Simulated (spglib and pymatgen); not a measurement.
This cell was written in a non-standard basis with a shifted origin.

```cif
data_DyGe2Ni2
_chemical_formula_sum 'Dy1 Ge2 Ni2'
_space_group_name_H-M_alt 'P 1'
_space_group_IT_number 1
_cell_length_a 14.80933
_cell_length_b 4.03568
_cell_length_c 9.68786
_cell_angle_alpha 90.000
_cell_angle_beta 11.110
_cell_angle_gamma 97.831
loop_
_space_group_symop_operation_xyz
  'x, y, z'
loop_
_atom_site_label
_atom_site_type_symbol
_atom_site_fract_x
_atom_site_fract_y
_atom_site_fract_z
_atom_site_occupancy
Dy1 Dy 0.90687 0.38358 0.58376 1
Ge1 Ge 0.90687 0.38358 0.21258 1
Ge2 Ge 0.90687 0.38358 0.95494 1
Ni1 Ni 0.90687 0.88358 0.83376 1
Ni2 Ni 0.90687 0.88358 0.33376 1
```

Problem. Reduce this cell to its standard setting and name the space group.

Solution. Tetragonal, point group 4/mmm, Pearson symbol tI10; the primitive cell holds 5 atoms. Sites, in one of the equivalent choices of origin:

Space group I4/mmm (No. 139); a = b = 4.0357 Å, c = 9.6879 Å, α = β = γ = 90.00°

```
atom  site  symmetry       x       y       z
----  ----  --------  ------  ------  ------
Dy      2a     4/mmm  0.0000  0.0000  0.0000
Ni      4d      -4m2  0.0000  0.5000  0.2500
Ge      4e       4mm  0.0000  0.0000  0.3712
```

The structure is the DFT-relaxed one (GGA, GGA+U or r2SCAN) of Materials Project entry mp-21415. Analysis: spglib and pymatgen, 0.01 Å.
